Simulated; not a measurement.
Species: [Zr(OH)4] (charge 0, multiplicity 1).

Give a relaxed geometry from r2SCAN-D4/def2-SVP.

Several could match; the one computed here: the end point of this relaxation, one of several conformers.
Cartesian coordinates (Å) in one orientation:
```xyz
9

Zr     0.274    -0.041    -0.030
O     -1.151    -0.997    -0.919
H     -1.856    -1.474    -1.358
O      1.826     0.018    -1.181
H      2.593     0.046    -1.753
O      0.728    -0.946     1.617
H      0.948    -1.393     2.434
O     -0.305     1.761     0.364
H     -0.589     2.654     0.558
```
